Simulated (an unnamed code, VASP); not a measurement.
**Cross-check of LaBi2ClO4 between VASP and the unnamed code**

Aim: how closely do two programs agree when they are given the same cell, functional and k mesh?

Main program and level: unnamed code; plane waves, with VASP 6.6.1 beside it; band structure at HSE06.

## (1) The structure

The structure is tetragonal, space group P4/mmm (No. 123). The conventional cell has a = 3.989 Å, b = 3.989 Å, c = 9.333 Å, α = 90.00°, β = 90.00°, γ = 90.00°. La has 8 O at 2.50 Å nearest. Nearest to Bi lie 4 O at 2.27 Å. Nearest to Cl lie 8 Bi at 3.50 Å. O has 2 Bi at 2.27 Å and 2 La at 2.50 Å nearest. Farther neighbours and most contacts between anions are not listed.

As a file:

```xyz
8
Lattice="3.9889 0.0000 0.0000 0.0000 3.9889 0.0000 0.0000 0.0000 9.3332" Properties=species:S:1:pos:R:3 pbc="T T T"
La    0.0000    0.0000    0.0000
Bi    1.9944    1.9944    2.5981
Bi    1.9944    1.9944    6.7350
Cl    0.0000    0.0000    4.6666
O     0.0000    1.9944    1.5088
O     0.0000    1.9944    7.8244
O     1.9944    0.0000    1.5088
O     1.9944    0.0000    7.8244
```

## (2) VASP: band structure, HSE06

Levels along a path test the potential and the projectors away from the mesh points.

Lines of VASP's logs that name or quote its potential files are left out.

Input file INCAR:

```
SYSTEM = LaBi2ClO4
PREC = Accurate
ENCUT = 520
EDIFF = 1E-06
NELM = 100
ISMEAR = 0
SIGMA = 0.02
LREAL = .FALSE.
ALGO = Normal
LHFCALC = .TRUE.
AEXX = 0.25
GGA = PE
HFSCREEN = 0.2
LASPH = .TRUE.
NBANDS = 44
PRECFOCK = Fast
LORBIT = 11
LWAVE = .FALSE.
LCHARG = .FALSE.
KPAR = 4
```

Input file POSCAR:

```
LaBi2ClO4
1.0
    3.9888970000      0.0000000000      0.0000000000
    0.0000000000      3.9888970000      0.0000000000
    0.0000000000      0.0000000000      9.3331850000
La Bi Cl O
1 2 1 4
Direct
    0.0000000000      0.0000000000      0.0000000000
    0.5000000000      0.5000000000      0.2783770000
    0.5000000000      0.5000000000      0.7216230000
    0.0000000000      0.0000000000      0.5000000000
    0.0000000000      0.5000000000      0.1616560000
    0.0000000000      0.5000000000      0.8383440000
    0.5000000000      0.0000000000      0.1616560000
    0.5000000000      0.0000000000      0.8383440000
```

Input file KPOINTS:

```
Automatic mesh
0
Gamma
4 4 2
0 0 0
```

Input file KPOINTS_OPT:

```
Line mode
6
Line-mode
Reciprocal
  0.00000000   0.00000000   0.00000000 GAMMA
  0.00000000   0.50000000   0.00000000 X

  0.00000000   0.50000000   0.00000000 X
  0.50000000   0.50000000   0.00000000 M

  0.50000000   0.50000000   0.00000000 M
  0.00000000   0.00000000   0.00000000 GAMMA

  0.00000000   0.00000000   0.00000000 GAMMA
  0.00000000   0.00000000   0.50000000 Z

  0.00000000   0.00000000   0.50000000 Z
  0.00000000   0.50000000   0.50000000 R

  0.00000000   0.50000000   0.50000000 R
  0.50000000   0.50000000   0.50000000 A

  0.50000000   0.50000000   0.50000000 A
  0.00000000   0.00000000   0.50000000 Z

  0.00000000   0.50000000   0.00000000 X
  0.00000000   0.50000000   0.50000000 R

  0.50000000   0.50000000   0.00000000 M
  0.50000000   0.50000000   0.50000000 A
```

Potentials, in the order of the species: La, Bi_d, Cl and O (PBE family, release 64).

Launch:

```
mpirun -np 8 vasp_std
```

Numbers of over 12 decimals in the logs are rounded to 6 here.

The log of the run:

```text
[banner, memory and clock lines left out]
running    8 mpi-ranks, on    1 nodes
 distrk:  each k-point on    2 cores,    4 groups
 distr:  one band on    1 cores,    2 groups

 POSCAR found type information on POSCAR LaBiClO
 POSCAR found :  4 types and       8 ions
|                                                                             |
|           W    W    AA    RRRRR   N    N  II  N    N   GGGG   !!!           |
|           W    W   A  A   R    R  NN   N  II  NN   N  G    G  !!!           |
|           W    W  A    A  R    R  N N  N  II  N N  N  G       !!!           |
|           W WW W  AAAAAA  RRRRR   N  N N  II  N  N N  G  GGG   !            |
|           WW  WW  A    A  R   R   N   NN  II  N   NN  G    G                |
|           W    W  A    A  R    R  N    N  II  N    N   GGGG   !!!           |
|                                                                             |
|     For optimal performance we recommend to set                             |
|       NCORE = 2 up to number-of-cores-per-socket                            |
|     NCORE specifies how many cores store one orbital (NPAR=cpu/NCORE).      |
|     This setting can greatly improve the performance of VASP for DFT.       |
|     The default, NCORE=1 might be grossly inefficient on modern             |
|     multi-core architectures or massively parallel machines. Do your        |
|     Unfortunately you need to use the default for GW and RPA                |
|     calculations (for HF NCORE is supported but not extensively tested      |
|     yet).                                                                   |
|                                                                             |

 LDA part: xc-table for (Slater+PW92), standard interpolation
 found WAVECAR, reading the header
 POSCAR, INCAR and KPOINTS ok, starting setup
 FFT: planning ... GRIDC
 FFT: planning ... GRID_SOFT
 FFT: planning ... GRID
 reading WAVECAR
 the WAVECAR file was read successfully
 initial charge from wavefunction
 entering main loop
       N       E                     dE             d eps       ncg     rms          rms(c)
DAV:   1    -0.612532577984E+02   -0.61253E+02   -0.34742E+00  1536   0.173E+01    0.197E+00
DAV:   2    -0.612094247783E+02    0.43833E-01   -0.44488E-01  1732   0.535E+00    0.112E+00
DAV:   3    -0.611989865827E+02    0.10438E-01   -0.19124E-01  1704   0.231E+00    0.749E-01
DAV:   4    -0.612002569650E+02   -0.12704E-02   -0.13570E-02  1728   0.871E-01    0.449E-01
DAV:   5    -0.611990542749E+02    0.12027E-02   -0.69756E-03  1776   0.515E-01    0.209E-01
DAV:   6    -0.611992407033E+02   -0.18643E-03   -0.10503E-03  1528   0.179E-01    0.138E-01
DAV:   7    -0.611991677096E+02    0.72994E-04   -0.25254E-04  1960   0.116E-01    0.795E-02
DAV:   8    -0.611991818610E+02   -0.14151E-04   -0.82240E-05  1520   0.443E-02    0.449E-02
DAV:   9    -0.611991854399E+02   -0.35789E-05   -0.12215E-05  1576   0.308E-02    0.248E-02
DAV:  10    -0.611991888112E+02   -0.33713E-05   -0.57106E-06  1216   0.174E-02    0.138E-02
DAV:  11    -0.611991910105E+02   -0.21993E-05   -0.82317E-07   824   0.105E-02    0.848E-03
DAV:  12    -0.611991922805E+02   -0.12700E-05   -0.60944E-07   840   0.100E-02    0.523E-03
DAV:  13    -0.611991931076E+02   -0.82710E-06   -0.49228E-07   760   0.990E-03
   1 F= -.61199193E+02 E0= -.61199193E+02  d E =-.296120E-12
 Start KPOINTS_OPT (optional k-point list driver)
k-point batch [1-12\54]
       N       E                     dE             ncg
DAV:   1     0.584235556629E+04   -0.12813E+05     1128
DAV:   2    -0.419213416856E+04   -0.10034E+05     1064
DAV:   3    -0.688056867764E+04   -0.26884E+04     1384
DAV:   4    -0.737570655111E+04   -0.49514E+03     1728
DAV:   5    -0.740366673279E+04   -0.27960E+02     1864
DAV:   6    -0.740531430395E+04   -0.16476E+01     1800
DAV:   7    -0.740539149761E+04   -0.77194E-01     1816
DAV:   8    -0.740539731062E+04   -0.58130E-02     1704
DAV:   9    -0.740539776028E+04   -0.44966E-03     1840
DAV:  10    -0.740539779664E+04   -0.36360E-04     1680
DAV:  11    -0.740539779914E+04   -0.24991E-05     1184
DAV:  12    -0.740539779944E+04   -0.30154E-06      960
[...]
k-point batch [49-54\54]
       N       E                     dE             ncg
DAV:   1     0.138588240230E+05   -0.12257E+05      568
DAV:   2     0.892617100051E+04   -0.49327E+04      544
DAV:   3     0.765543761499E+04   -0.12707E+04      672
DAV:   4     0.740682993096E+04   -0.24861E+03      872
DAV:   5     0.738139796891E+04   -0.25432E+02      912
DAV:   6     0.738028678510E+04   -0.11112E+01      936
DAV:   7     0.738024131986E+04   -0.45465E-01      896
DAV:   8     0.738023863731E+04   -0.26825E-02      904
DAV:   9     0.738023844088E+04   -0.19644E-03      856
DAV:  10     0.738023842311E+04   -0.17766E-04      848
DAV:  11     0.738023842169E+04   -0.14252E-05      592
DAV:  12     0.738023842154E+04   -0.14254E-06      472
```

Parts of OUTCAR (step 2):

```text
ion  position               nearest neighbor table
   1  0.000  0.000  0.000-   5 2.50   6 2.50   7 2.50   8 2.50   5 2.50   6 2.50   7 2.50   8 2.50

  LATTYP: Found a simple tetragonal cell.
 ALAT       =     3.9888970000
 C/A-ratio  =     2.3397909247

 Subroutine GETGRP returns: Found 16 space group operations
 (whereof 16 operations were pure point group operations)

The static configuration has the point symmetry D_4h.

 Found     12 irreducible k-points:

   k-points           NKPTS =     12   k-points in BZ     NKDIM =     32   number of bands    NBANDS=     44

   dimension x,y,z NGX =    30 NGY =   30 NGZ =   70
   dimension x,y,z NGXF=    60 NGYF=   60 NGZF=  140

   ENCUT  =  520.0 eV  38.22 Ry    6.18 a.u.   7.42  7.42 17.35*2*pi/ulx,y,z

   NELECT =      72.0000    total number of electrons

 k-points in reciprocal lattice and weights: Automatic mesh
   0.00000000  0.00000000  0.00000000       0.031
   0.25000000  0.00000000  0.00000000       0.125
   0.50000000  0.00000000  0.00000000       0.062
   0.25000000  0.25000000  0.00000000       0.125
   0.50000000  0.25000000  0.00000000       0.125
   0.50000000  0.50000000  0.00000000       0.031
   0.00000000  0.00000000  0.50000000       0.031
   0.25000000  0.00000000  0.50000000       0.125
   0.50000000  0.00000000  0.50000000       0.062
   0.25000000  0.25000000  0.50000000       0.125
   0.50000000  0.25000000  0.50000000       0.125
   0.50000000  0.50000000  0.50000000       0.031

  exchange ACFDT corr.  =         0.00000000  see jH, gK, PRB 81, 115126

 average (electrostatic) potential at core
       1 -93.0169       2 -99.4898       3 -99.4898       4 -85.2390       5 -62.5797
       6 -62.5797       7 -62.5797       8 -62.5797

 E-fermi :   3.9032

 k-point     1 :       0.0000    0.0000    0.0000
  band No.  band energies     occupation
    ...
     32       2.5236      2.00000
     33       2.5839      2.00000
     34       3.0891      2.00000
     35       3.0891      2.00000
     36       3.3250      2.00000
     37       6.0779      0.00000
     38       8.4014      0.00000
     39      10.7782      0.00000
     40      10.7782      0.00000
     41      10.8239      0.00000
    ...

 k-point     2 :       0.2500    0.0000    0.0000
  band No.  band energies     occupation
    ...
     32       2.5620      2.00000
     33       2.7261      2.00000
     34       2.8612      2.00000
     35       3.1552      2.00000
     36       3.5757      2.00000
     37       7.7189      0.00000
     38       8.8644      0.00000
     39       9.3127      0.00000
     40      10.7140      0.00000
     41      10.8871      0.00000
    ...

 k-point     3 :       0.5000    0.0000    0.0000
  band No.  band energies     occupation
    ...
     32       2.5554      2.00000
     33       2.7743      2.00000
     34       2.8628      2.00000
     35       3.4507      2.00000
     36       3.5821      2.00000
     37       8.2359      0.00000
     38       9.5034      0.00000
     39      10.2520      0.00000
     40      10.3323      0.00000
     41      10.3865      0.00000
    ...

  energy-cutoff  :      520.00
  volume of cell :      148.50
      direct lattice vectors                 reciprocal lattice vectors
     3.988897000  0.000000000  0.000000000     0.250695869  0.000000000  0.000000000
     0.000000000  3.988897000  0.000000000     0.000000000  0.250695869  0.000000000
     0.000000000  0.000000000  9.333185000     0.000000000  0.000000000  0.107144560

 POSITION                                       TOTAL-FORCE (eV/Angst)
 -----------------------------------------------------------------------------------
      0.00000      0.00000      0.00000         0.000000     -0.000000     -0.000000
      1.99445      1.99445      2.59814         0.000000      0.000000     -0.661044
      1.99445      1.99445      6.73504        -0.000000     -0.000000      0.661044
      0.00000      0.00000      4.66659         0.000000     -0.000000     -0.000000
      0.00000      1.99445      1.50877        -0.000000     -0.000000      0.311410
      0.00000      1.99445      7.82442         0.000000     -0.000000     -0.311410
      1.99445      0.00000      1.50877        -0.000000      0.000000      0.311410
      1.99445      0.00000      7.82442         0.000000     -0.000000     -0.311410
 -----------------------------------------------------------------------------------
    total drift:                               -0.000001     -0.000021      0.000023

  FREE ENERGIE OF THE ION-ELECTRON SYSTEM (eV)
  ---------------------------------------------------
  free  energy   TOTEN  =       -61.1991931076 eV

  energy  without entropy=      -61.1991931076  energy(sigma->0) =      -61.19919311

 total charge
# of ion       s       p       d       f       tot
--------------------------------------------------
    1        2.027   5.732   0.527   0.193   8.480
    2        1.646   0.866  10.019   0.000  12.531
    3        1.646   0.866  10.019   0.000  12.531
    4        1.588   3.535   0.000   0.000   5.124
    5        1.571   3.462   0.000   0.000   5.033
    6        1.571   3.462   0.000   0.000   5.033
    7        1.571   3.462   0.000   0.000   5.033
    8        1.571   3.462   0.000   0.000   5.033
--------------------------------------------------
tot         13.194  24.847  20.566   0.193  58.800

[... 3 further parts left out ...]
```

The k-mesh is coarse for exact exchange; levels may shift by about 0.1 eV on a finer one. Spin-orbit coupling is off here; with elements this heavy it splits and shifts levels by tenths of an eV or more.

[end of part 1 of 2]

[Lines on the potential files, build, host, timing and source positions are cut from VASP's logs without a mark.]

[Logs are printed without paths, hosts, clocks, repeated set-up lines and the standing remarks that a program may print on its own settings, such as how far it seeks lower states.]

[Hosts, paths, dates, database ids (printed as entryN), source tags and the programs' standing remarks are cut or masked in the printed files.]
